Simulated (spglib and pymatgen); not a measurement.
Simulated powder pattern, Co Kα, λ = 1.79026 Å (kinematic, ideal powder, no thermal factors, no anomalous dispersion; the 14 strongest lines at most, above 1 %, up to 2θ = 90°):

```json
[
 {"2θ (°)": "21.53", "I/Imax (%)": "21"},
 {"2θ (°)": "31.21", "I/Imax (%)": "17"},
 {"2θ (°)": "32.21", "I/Imax (%)": "100"},
 {"2θ (°)": "33.96", "I/Imax (%)": "38"},
 {"2θ (°)": "42.47", "I/Imax (%)": "30"},
 {"2θ (°)": "43.88", "I/Imax (%)": "17"},
 {"2θ (°)": "48.42", "I/Imax (%)": "16"},
 {"2θ (°)": "52.16", "I/Imax (%)": "26"},
 {"2θ (°)": "53.82", "I/Imax (%)": "7.8"},
 {"2θ (°)": "56.17", "I/Imax (%)": "17"},
 {"2θ (°)": "60.46", "I/Imax (%)": "14"},
 {"2θ (°)": "62.05", "I/Imax (%)": "9.7"},
 {"2θ (°)": "67.39", "I/Imax (%)": "9.5"},
 {"2θ (°)": "88.02", "I/Imax (%)": "8.7"}
]
```

Question: To which candidate does the pattern belong?
(A) Ca2Si, Fm-3m (No. 225), a = b = c = 7.1705 Å, α = β = γ = 90.00°
(B) CaBr2, Pnnm (No. 58), a = 6.6550 Å, b = 6.9055 Å, c = 4.3658 Å, α = β = γ = 90.00°
(C) CaSe, Fm-3m (No. 225), a = b = c = 5.9405 Å, α = β = γ = 90.00°
(D) Ca2Ge, Fm-3m (No. 225), a = b = c = 7.1874 Å, α = β = γ = 90.00°

Answer: B, CaBr2, Pnnm (No. 58), a = 6.6550 Å, b = 6.9055 Å, c = 4.3658 Å, α = β = γ = 90.00°

Other candidates: CaSe, DFT-relaxed, Materials Project mp-1415; Ca2Ge, DFT-relaxed, Materials Project mp-1009755; Ca2Si, DFT-relaxed, Materials Project mp-1009733.

Coordinates from mp-22888 of the Materials Project (computed, not measured). (spglib and pymatgen; tolerance 0.01 Å.)
